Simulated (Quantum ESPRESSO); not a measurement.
Field gradients of Cs2RbInI6 from PBE PAW (JTH datasets; density from pw.x of a modified build of Quantum ESPRESSO, gradients reconstructed from it by a script). The input of pw.x:

```
&CONTROL
  calculation = 'scf'
  prefix = 'x'
  pseudo_dir = './pseudo'
  outdir = './out'
  tprnfor = .true.
/
&SYSTEM
  ibrav = 0
  nat = 10
  ntyp = 4
  ecutwfc = 40
  ecutrho = 160
  occupations = 'fixed'
  nbnd = 45
/
&ELECTRONS
  conv_thr = 1e-11
/
ATOMIC_SPECIES
Cs 132.905 Cs.GGA_PBE-JTH.UPF
Rb 85.468 Rb.GGA_PBE-JTH.UPF
In 114.818 In.GGA_PBE-JTH.UPF
I 126.904 I.GGA_PBE-JTH.UPF
CELL_PARAMETERS angstrom
    0.000000000000     6.441460000000     6.441460000000
    6.441460000000     0.000000000000     6.441460000000
    6.441460000000     6.441460000000     0.000000000000
ATOMIC_POSITIONS crystal
Cs     0.750000000000     0.750000000000     0.750000000000
Cs     0.250000000000     0.250000000000     0.250000000000
Rb     0.500000000000     0.500000000000     0.500000000000
In     0.000000000000     0.000000000000     0.000000000000
I      0.771340000000     0.228660000000     0.228660000000
I      0.228660000000     0.771340000000     0.771340000000
I      0.228660000000     0.771340000000     0.228660000000
I      0.771340000000     0.228660000000     0.771340000000
I      0.228660000000     0.228660000000     0.771340000000
I      0.771340000000     0.771340000000     0.228660000000
K_POINTS automatic
3 3 3 0 0 0
```
The cell comes from the Materials Project (a computed structure). It is Cs2RbInI6 in Fm-3m; whether this form has been observed was not checked. Stability against distortions was not tested.

Vzz is the sum of three terms, each taken along its main axis: the smooth valence density, the ions (nucleus and frozen core) with the augmentation charges of all other spheres, and the all-electron minus smooth density in the atom's own sphere. The split hangs on the datasets.  Cores are frozen. I had no test against all-electron runs. Spin–orbit coupling is left out, a limit on I.

```json
[
 {"site": "I (atoms 5, 6, 7, 8, 9, 10)", "smooth valence density": "-0.111", "ions and other spheres": "0.153", "own sphere": "(withheld)", "Vzz (a.u.)": "(withheld)"}
]
```

**Question.** What belongs in the gaps?

**Answer.** 
- I (atoms 5, 6, 7, 8, 9, 10), own sphere: 4.053
- I (atoms 5, 6, 7, 8, 9, 10), Vzz (a.u.): 4.094
